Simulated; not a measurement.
Bond length: PBE against B3LYP (VWN5) for 11 species with Al–H bonds (Å; each level at its own relaxed geometries; where no basis is named, def2-TZVP; DFT functionals carry a dispersion term only where D3 is named).

```json
[
 {"species": "Al2H4O3 (SMILES [OH][Al]([OH])[O][AlH2]), singlet", "quantity": "mean Al–H bond", "PBE": "1.592", "B3LYP (VWN5)": "1.577", "PBE − B3LYP (VWN5)": "+0.015"},
 {"species": "AlH3(NMe3), singlet", "quantity": "mean Al–H bond", "PBE": "1.615", "B3LYP (VWN5)": "1.600", "PBE − B3LYP (VWN5)": "+0.015"},
 {"species": "Al2H4O2, [OH][AlH][O][AlH2] (Cs), singlet", "quantity": "mean Al–H bond", "PBE": "1.589", "B3LYP (VWN5)": "1.575", "PBE − B3LYP (VWN5)": "+0.015"},
 {"species": "C2H4AlN, bonds 2 Al–C, 1 Al–H, 1 Al–N, 1 C–C, 3 C–H, 1 C–N (Cs), singlet", "quantity": "mean Al–H bond", "PBE": "1.598", "B3LYP (VWN5)": "1.580", "PBE − B3LYP (VWN5)": "+0.018"},
 {"species": "Al2(mu-H)2Cl4, singlet", "quantity": "mean Al–H bond", "PBE": "1.744", "B3LYP (VWN5)": "1.727", "PBE − B3LYP (VWN5)": "+0.017"},
 {"species": "C2H6Al2 (SMILES C=[C]([AlH2])[AlH2]), singlet", "quantity": "mean Al–H bond", "PBE": "1.600", "B3LYP (VWN5)": "1.585", "PBE − B3LYP (VWN5)": "+0.015"},
 {"species": "C2H6AlN, C=C[NH][AlH2] (Cs), singlet", "quantity": "mean Al–H bond", "PBE": "1.589", "B3LYP (VWN5)": "1.575", "PBE − B3LYP (VWN5)": "+0.014"},
 {"species": "Al2H2O3, [OH][Al]1[O][AlH][O]1 (Cs), singlet", "quantity": "mean Al–H bond", "PBE": "1.575", "B3LYP (VWN5)": "1.560", "PBE − B3LYP (VWN5)": "+0.015"},
 {"species": "C3H7Al (SMILES C=[CH][AlH][CH3]), singlet", "quantity": "mean Al–H bond", "PBE": "1.602", "B3LYP (VWN5)": "1.587", "PBE − B3LYP (VWN5)": "+0.015"},
 {"species": "C2H5AlO (SMILES C=C[O][AlH2]), singlet", "quantity": "mean Al–H bond", "PBE": "1.587", "B3LYP (VWN5)": "1.573", "PBE − B3LYP (VWN5)": "+0.015"},
 {"species": "CH6AlN (SMILES [CH3][AlH][NH2]), singlet", "quantity": "mean Al–H bond", "PBE": "1.597", "B3LYP (VWN5)": "1.583", "PBE − B3LYP (VWN5)": "+0.015"}
]
```

Over these rows PBE lies above B3LYP (VWN5) in 11 and below it in 0. Mean signed difference +0.015 Å (median +0.015), mean absolute 0.015 Å. Range: +0.014 (C2H6AlN, C=C[NH][AlH2] (Cs), singlet) to +0.018 (C2H4AlN, bonds 2 Al–C, 1 Al–H, 1 Al–N, 1 C–C, 3 C–H, 1 C–N (Cs), singlet); nearest: C2H6AlN, C=C[NH][AlH2] (Cs), singlet.

B3LYP (VWN5) is itself an approximate functional, so these are differences between two approximations. How the rows were picked: each rests on the lowest structure that B3LYP (VWN5) found for a species, here main-group singlets alone whose bonds of this kind lie within 0.06 Å of each other, and only if it has the bonds drawn (isomer and cluster sets apart). 12 such values of this class stand on points that pass the checks (modes over 15 cm⁻¹, clear bonding, no singlet with degenerate open orbitals and, where defined, T1 under 0.022 for singlets or 0.03 for open shells and <S²> within 0.1 of the pure value); species with a large T1 in CCSD(T) are not taken. For 12 of them PBE reaches like points (same bonds, angles within 12°, torsions within 30°, angle sums at three-coordinate atoms within 8°) that pass too. These 11, one a species, are a random draw from those not tabulated elsewhere. Differences are taken before rounding.

C2H6Al2 (SMILES C=[C]([AlH2])[AlH2]), singlet, C3H7Al (SMILES C=[CH][AlH][CH3]), singlet, C2H5AlO (SMILES C=C[O][AlH2]), singlet: The multiplicity was held at 1; other spin states were not compared, and one may lie lower.
